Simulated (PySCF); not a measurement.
Gas-phase reaction: N₂ + 6 CH₃ = 2 (CH₃)₃N

Computed with PySCF and rigid-rotor harmonic-oscillator thermochemistry at 1 bar. † marks an energy on the PBE0/def2-TZVP geometry and frequencies; other levels use their own. 6-31G* has spherical d functions here. Open shells (unrestricted): CH₃ (multiplicity 2); the rest are closed-shell singlets. B3LYP is the form with VWN-RPA correlation. The harmonic model lacks anharmonicity and excited electronic states, which grow with temperature; levels with a mode under 35 cm⁻¹ are left out. Internal rotation in (CH₃)₃N is treated as a harmonic vibration of one conformer, which makes the entropy rough.

ΔH° and ΔS° at 298 K: B3LYP/def2-TZVP† -841 kJ, -784 J/K; BLYP/def2-TZVP† -803 kJ, -784 J/K; HF/6-31G* -500 kJ, -809 J/K; M06-2X/def2-TZVP† -964 kJ, -784 J/K.

With the heat capacities included, give log10 K (1 bar) at 800, 1200, 1400, 1800, 2500 K from B3LYP/def2-TZVP†, BLYP/def2-TZVP†, HF/6-31G*, M06-2X/def2-TZVP†.


| T (K) | B3LYP/def2-TZVP† | BLYP/def2-TZVP† | HF/6-31G* | M06-2X/def2-TZVP† |
|---|---|---|---|---|
| 800 | 13.0 | 10.5 | -10.9 | 21.0 |
| 1200 | -5.4 | -7.1 | -22.2 | -0.1 |
| 1400 | -10.6 | -12.0 | -25.3 | -6.0 |
| 1800 | -17.4 | -18.5 | -29.4 | -13.8 |
| 2500 | -23.7 | -24.5 | -33.1 | -21.1 |
